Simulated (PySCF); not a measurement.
Gas-phase reaction: S6 + 3 H2 ⇌ 3 H2S2

Computed with PySCF and rigid-rotor harmonic-oscillator thermochemistry at 1 bar. † marks an energy on the PBE0/def2-TZVP geometry and frequencies. MP2 and CCSD(T) freeze the core. All species are closed-shell singlets. B3LYP is the form with VWN-RPA correlation. No R ln 2 is added for the mirror-image form of H2S2. MP2 isn't extrapolated to the basis-set limit; its ΔH°(298 K) is -130.4 kJ in def2-SVP and -49.7 kJ in def2-TZVPP. CCSD(T) isn't extrapolated to the basis-set limit. The harmonic model lacks anharmonicity and excited electronic states, which grow with temperature; levels with a mode under 35 cm⁻¹ are left out. Internal rotation in H2S2 is treated as a harmonic vibration of one conformer, which makes the entropy rough.

```csv
level,"ΔE electronic, kJ","ΔH°(298 K), kJ","ΔS°(298 K), J/K","ΔG°(800 K), kJ"
B3LYP/def2-TZVP†,-107,-79,10,-74
CCSD(T)/def2-SVP†,-178,-150,10,-146
MP2/def2-SVP†,-158,-130,10,-126
PBE/def2-TZVP†,-53,-25,10,-21
r2SCAN/def2-TZVP†,-60,-32,10,-27
ωB97M-V/def2-TZVP†,-98,-70,10,-65
```
ΔH° is lowest at CCSD(T)/def2-SVP† and highest at PBE/def2-TZVP†. No reference value is set beside these.
